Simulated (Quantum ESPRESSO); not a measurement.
**Quantum ESPRESSO run on Sr3Hf2O7 (P1, 24 atoms in the cell): self-consistent single point**

Method of the run: LDA (PZ), GBRV 1.5 ultrasoft (LDA) pseudopotentials (plane waves; Quantum ESPRESSO 7.5).

The input file:

```fortran
&CONTROL
   calculation = 'scf',
   prefix = 'sr3hf2o7',
   outdir = './tmp/',
   pseudo_dir = './',
   tprnfor = .true.,
   tstress = .true.,
/
&SYSTEM
   ibrav = 0,
   nat = 24,
   ntyp = 3,
   ecutwfc = 40,
   ecutrho = 320,
   occupations = 'fixed',
   nbnd = 100,
/
&ELECTRONS
   conv_thr = 1e-10,
   mixing_beta = 0.3,
/
ATOMIC_SPECIES
Sr    87.6200  sr_lda_v1.uspp.F.UPF
Hf   178.4900  hf_lda_v1.uspp.F.UPF
O     15.9990  o_lda_v1.2.uspp.F.UPF
ATOMIC_POSITIONS {crystal}
Sr    0.19110400    0.81329400    0.49251900
Sr    0.83365800    0.20364500    0.50679600
Sr    0.30104100    0.67196100   -0.01136900
Sr    0.68473100    0.29789400    0.00432500
Sr   -0.01319500   -0.01076800    0.50760500
Sr    0.49591900    0.50800200    0.00243100
Hf    0.10270100    0.90543700   -0.00882000
Hf    0.90707600    0.09993500   -0.01280900
Hf    0.39870500    0.60459000    0.50267700
Hf    0.58647800    0.38079100    0.49107600
O     0.21166100    0.81211600    0.00832300
O     0.82478200    0.21770400    0.00924800
O     0.30203400    0.69338100    0.51223800
O     0.69467800    0.30694200    0.50329600
O     0.59213500    0.79413400    0.19496600
O     0.37212800    0.18793100    0.22429800
O     0.79472700    0.60121600    0.78870500
O     0.20040600    0.39887100    0.78928500
O     0.90630200    0.70830400    0.29275000
O     0.10359000    0.29495400    0.28858500
O     0.69334000    0.88589300    0.70407600
O     0.30441100    0.10973800    0.69623800
O     0.01554400    0.01009400   -0.01574100
O     0.49604400    0.50394100    0.52930200
K_POINTS {automatic}
3 3 3  0 0 0
CELL_PARAMETERS {bohr}
   5.39937273   -20.08284707     0.00000000
   5.39937273    20.08284707     0.00000000
   0.00000000     0.00000000    10.79815964
```

The program printed (abridged):

```
     G-vector sticks info
     --------------------
     sticks:   dense  smooth     PW     G-vecs:    dense   smooth      PW
     Sum        5521    2745    789               226493    80087   12199

     bravais-lattice index     =            0
     lattice parameter (alat)  =      20.7960  a.u.
     unit-cell volume          =    2341.7921 (a.u.)^3
     number of atoms/cell      =           24
     number of atomic types    =            3
     number of electrons       =       192.00
     number of Kohn-Sham states=          100
     kinetic-energy cutoff     =      40.0000  Ry
     charge density cutoff     =     320.0000  Ry
     scf convergence threshold =      1.0E-10
     mixing beta               =       0.3000
     number of iterations used =            8  plain     mixing
     Exchange-correlation= SLA  PZ   NOGX NOGC
                           (   1   1   0   0   0   0   0)

     crystal axes: (cart. coord. in units of alat)
               a(1) = (   0.259635  -0.965707   0.000000 )
               a(2) = (   0.259635   0.965707   0.000000 )
               a(3) = (   0.000000   0.000000   0.519242 )

     reciprocal axes: (cart. coord. in units 2 pi/alat)
               b(1) = (  1.925780 -0.517755  0.000000 )
               b(2) = (  1.925780  0.517755 -0.000000 )
               b(3) = ( -0.000000  0.000000  1.925885 )

     ./sr_lda_v1.uspp.F.UPF
     Pseudo is Ultrasoft + core correction, Zval = 10.0
     Using radial grid of  883 points,  6 beta functions with:
     Q(r) pseudized with  6 coefficients,  rinner =    1.400   1.400   1.400
                                                       1.400   1.400

     ./hf_lda_v1.uspp.F.UPF
     Pseudo is Ultrasoft + core correction, Zval = 12.0
     Using radial grid of  921 points,  8 beta functions with:
     Q(r) pseudized with  6 coefficients,  rinner =    1.200   1.200   1.200
   [... lines left out ...]
        k(    3) = (   0.6419267   0.1725852   0.0000000), wk =   0.1481481
        k(    4) = (   0.6419267   0.1725852   0.6419615), wk =   0.1481481
        k(    5) = (   1.2838534   0.0000000   0.0000000), wk =   0.1481481
        k(    6) = (   1.2838534   0.0000000   0.6419615), wk =   0.1481481
        k(    7) = (  -0.0000000  -0.3451703   0.0000000), wk =   0.1481481
        k(    8) = (  -0.0000000  -0.3451703   0.6419615), wk =   0.1481481
        k(    9) = (  -0.6419267   0.1725852   0.0000000), wk =   0.1481481
        k(   10) = (  -0.6419267  -0.1725852   0.6419615), wk =   0.1481481
        k(   11) = (  -0.6419267   0.1725852  -0.6419615), wk =   0.1481481
        k(   12) = (   0.6419267  -0.1725852  -0.6419615), wk =   0.1481481
        k(   13) = (  -1.2838534   0.0000000   0.6419615), wk =   0.1481481
        k(   14) = (   0.0000000   0.3451703   0.6419615), wk =   0.1481481

     Dense  grid:   226493 G-vectors     FFT dimensions: ( 120, 120,  64)

     Smooth grid:    80087 G-vectors     FFT dimensions: (  90,  90,  45)

     Initial potential from superposition of free atoms

     starting charge     183.8377, renormalised to     192.0000

     negative rho (up, down):  8.405E-01 0.000E+00
     Self-consistent Calculation

     iteration #  1     ecut=    40.00 Ry     beta= 0.30
     Davidson diagonalization with overlap
     ethr =  1.00E-02,  avg # of iterations =  2.0

     negative rho (up, down):  8.299E-01 0.000E+00

     total energy              =   -1510.65141190 Ry
     estimated scf accuracy    <       8.13046912 Ry

     iteration #  2     ecut=    40.00 Ry     beta= 0.30
     Davidson diagonalization with overlap
     ethr =  4.23E-03,  avg # of iterations =  2.1

     negative rho (up, down):  8.295E-01 0.000E+00

     total energy              =   -1511.35288663 Ry
     estimated scf accuracy    <       0.95901740 Ry

     iteration #  3     ecut=    40.00 Ry     beta= 0.30
     Davidson diagonalization with overlap
     ethr =  4.99E-04,  avg # of iterations =  9.2

     negative rho (up, down):  8.368E-01 0.000E+00

     total energy              =   -1511.40232838 Ry
     estimated scf accuracy    <       0.28479566 Ry

   [... 13 blocks of this kind left out ...]

     iteration # 17     ecut=    40.00 Ry     beta= 0.30
     Davidson diagonalization with overlap
     ethr =  1.82E-13,  avg # of iterations =  2.8

     negative rho (up, down):  8.489E-01 0.000E+00

     total energy              =   -1511.42423278 Ry
     estimated scf accuracy    <          1.3E-10 Ry

     iteration # 18     ecut=    40.00 Ry     beta= 0.30
     Davidson diagonalization with overlap
     ethr =  1.00E-13,  avg # of iterations =  3.1

     negative rho (up, down):  8.489E-01 0.000E+00
     End of self-consistent calculation

          k = 0.0000 0.0000 0.0000 (  9971 PWs)   bands (ev):

   -51.3298 -50.8493 -50.8250 -50.4558 -24.2516 -23.9386 -23.7765 -23.7730
   -23.7074 -23.6905 -20.3103 -20.2832 -20.1497 -19.8963 -19.8689 -19.7805
   -19.7729 -19.7466 -19.7175 -19.5007 -19.4529 -19.4473  -8.6809  -8.0255
    -7.9727  -7.4070  -7.4054  -7.2822  -7.2518  -7.1346  -7.0003  -6.8605
    -6.6990  -6.6274  -6.4671  -6.3866  -6.2318  -6.0710  -6.0579  -5.9947
    -5.9424  -5.8752  -5.8576  -5.8285  -5.7268  -5.7121  -5.6103  -5.5129
    -5.4292  -5.3841  -5.2918  -5.2157  -5.1004  -5.0392   4.0081   4.3401
     4.3524   4.6233   4.9377   4.9715   5.3754   5.4105   5.4352   5.7459
     5.8204   5.9436   6.3273   6.3445   6.3817   6.5195   6.7592   6.7851
     6.8620   6.8679   6.9746   7.0333   7.1267   7.2046   7.2473   7.4169
     7.5303   7.5900   7.6473   7.7638   7.8784   7.8997   7.9615   7.9856
     8.0564   8.1800   8.3827   8.4972   8.5515   8.6267   8.7444   8.8767
    12.4299  12.4979  12.6859  12.7987

          k = 0.0000 0.0000 0.6420 (  9960 PWs)   bands (ev):

   -51.3298 -50.8493 -50.8250 -50.4558 -24.2512 -23.9382 -23.7747 -23.7732
   -23.7094 -23.6922 -20.2982 -20.2709 -20.1505 -19.9085 -19.8808 -19.7822
   -19.7582 -19.7282 -19.7170 -19.5191 -19.4626 -19.4564  -8.4252  -7.9040
    -7.7949  -7.7041  -7.5605  -7.3879  -7.3130  -7.2611  -7.0313  -6.9453
    -6.8181  -6.6842  -6.5699  -6.3368  -6.2779  -6.1222  -6.0220  -5.9929
    -5.9142  -5.8603  -5.7678  -5.7459  -5.6872  -5.5926  -5.5594  -5.5213
    -5.4526  -5.3583  -5.2198  -5.1042  -5.0484  -4.9464   4.5445   4.8028
     4.9519   5.1048   5.2649   5.3857   5.4491   5.4776   5.5162   5.5777
     5.6989   5.8067   5.8961   5.9868   6.1372   6.2023   6.2508   6.3715
     6.5503   6.6339   6.6786   6.8510   6.9721   7.0918   7.1895   7.2295
     7.3634   7.4432   7.5006   7.5703   7.6577   7.7137   7.8034   7.9170
     7.9700   8.1264   8.2211   8.2685   8.4079   8.5015   8.5850   8.7590
    12.8485  13.1864  13.3510  13.3943

   [... 12 blocks of this kind left out ...]

   [... lines left out ...]
     highest occupied, lowest unoccupied level (ev):     8.8767   12.4299
!    total energy              =   -1511.42423278 Ry
   [... lines left out ...]
     atom   13 type  3   force =    -0.00976505    0.04441963    0.00508842
     atom   14 type  3   force =    -0.00643236   -0.08643567   -0.00931356
     atom   15 type  3   force =     0.02928809   -0.01156697   -0.01022770
     atom   16 type  3   force =    -0.01101344   -0.01057624   -0.07500953
     atom   17 type  3   force =     0.02964305   -0.01260812    0.03247177
     atom   18 type  3   force =    -0.04237688    0.00441761    0.02538593
     atom   19 type  3   force =    -0.03332093    0.00525559    0.00543435
     atom   20 type  3   force =     0.00583657    0.00438723    0.01189312
     atom   21 type  3   force =     0.03577633    0.02099579    0.00636379
     atom   22 type  3   force =    -0.04185414   -0.01625458    0.03232770
     atom   23 type  3   force =    -0.00813815    0.05928334   -0.00352961
     atom   24 type  3   force =     0.00576431   -0.01216681   -0.02354358

     Total force =     0.303683     Total SCF correction =     0.000015

     negative rho (up, down):  8.489E-01 0.000E+00
          total   stress  (Ry/bohr**3)                   (kbar)     P=      -38.23
  -0.00026249  -0.00001945   0.00004045          -38.61       -2.86        5.95
  -0.00001945  -0.00030365   0.00000281           -2.86      -44.67        0.41
   0.00004045   0.00000281  -0.00021360            5.95        0.41      -31.42

   JOB DONE.
```

The run converged in 18 iterations.

The starting cell comes from a database of computed structures (which also holds hypothetical and non-ambient phases and stackings), without a prior relaxation at this level. Its atoms were displaced at random from the sites of space group no. 68. Spin-orbit coupling is off. With a pressure of about -4 GPa the cell is away from its equilibrium volume at this level. Forces in this geometry exceed 1 eV/Å.

Cost on one core of a shared machine: roughly 30 min.
